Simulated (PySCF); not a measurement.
Gas-phase reaction: (CH₃)₃N + 5 N = 3 HNC + 3 NH₂

Computed with PySCF (xtb for GFN2) and rigid-rotor harmonic-oscillator thermochemistry at 1 bar. † marks an energy on the PBE0/def2-TZVP geometry and frequencies; other levels use their own. CCSD(T) freezes the core. Open shells (unrestricted): N (multiplicity 4), NH₂ (multiplicity 2); the rest are closed-shell singlets. GFN2 has no spin-polarisation term. B3LYP is the form with VWN-RPA correlation. CCSD(T) isn't extrapolated to the basis-set limit. The harmonic model lacks anharmonicity and excited electronic states, which grow with temperature; levels with a mode under 35 cm⁻¹ are left out. Internal rotation in (CH₃)₃N is treated as a harmonic vibration of one conformer, which makes the entropy rough.

ΔH° and ΔS° at 298 K: B3LYP/def2-TZVP† -1274 kJ, 145 J/K; CCSD(T)/def2-SVP† -955 kJ, 145 J/K; GFN2-xTB -2364 kJ, 134 J/K.

Problem. With the heat capacities included, give log10 K (1 bar) at 500, 600, 800, 1200, 1600 K from B3LYP/def2-TZVP†, CCSD(T)/def2-SVP†, GFN2-xTB.

Solution. 
| T (K) | B3LYP/def2-TZVP† | CCSD(T)/def2-SVP† | GFN2-xTB |
|---|---|---|---|
| 500 | 140.8 | 107.5 | 254.1 |
| 600 | 118.6 | 90.9 | 213.0 |
| 800 | 90.9 | 70.1 | 161.5 |
| 1200 | 63.0 | 49.1 | 109.8 |
| 1600 | 48.9 | 38.4 | 83.8 |
